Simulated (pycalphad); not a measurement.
An equivalent pycalphad script:

```python
from pycalphad import Database, equilibrium, calculate, variables as v
import numpy as np
db = Database('COST507.tdb')
comps = ['ZN', 'AL', 'VA']
phases = ['FCC_A1', 'HCP_ZN', 'LIQUID']
eq = equilibrium(db, comps, phases, {v.X('AL'): 0.001, v.T: np.arange(850, 299, -10), v.P: 101325, v.N: 1}, output=['HM', 'SM'])
```

All values are pycalphad results on the COST 507 light-alloy database (1999) (1 atm), not direct measurements. The database dates from 1999; later assessments differ in places, in temperatures and in the compounds included. Amounts are mole fractions of atoms. Kinetics are ignored, which matters at the lower temperatures.

Results at three of the temperatures:

```
T = 480.00 K, P = 101325 Pa, N = 1 mol of atoms
G = -21197 J/mol, H = 4790 J/mol, S = 54.14 J/(mol K)  (SER reference)
chemical potentials (J/mol): Zn -21195, Al -22521
phase             fraction      x(Zn)      x(Al)
HCP_ZN              1.0000     0.9990      0.001
```

```
T = 430.00 K, P = 101325 Pa, N = 1 mol of atoms
G = -18562 J/mol, H = 3448 J/mol, S = 51.19 J/(mol K)  (SER reference)
chemical potentials (J/mol): Zn -18564, Al -17162
phase             fraction      x(Zn)      x(Al)
HCP_ZN              1.0000     0.9990      0.001
```

```
T = 400.00 K, P = 101325 Pa, N = 1 mol of atoms
G = -17055 J/mol, H = 2655 J/mol, S = 49.28 J/(mol K)  (SER reference)
chemical potentials (J/mol): Zn -17058, Al -14019
phase             fraction      x(Zn)      x(Al)
HCP_ZN              1.0000     0.9990     0.0010
```

Changes of the phase set, refined by bisection:

```csv
T (K),phases above,phases below
692.3,LIQUID,HCP_ZN + LIQUID
691.5,HCP_ZN + LIQUID,HCP_ZN
366.8,HCP_ZN,FCC_A1 + HCP_ZN
```

FCC_A1 is fcc; HCP_ZN is hcp (Zn).
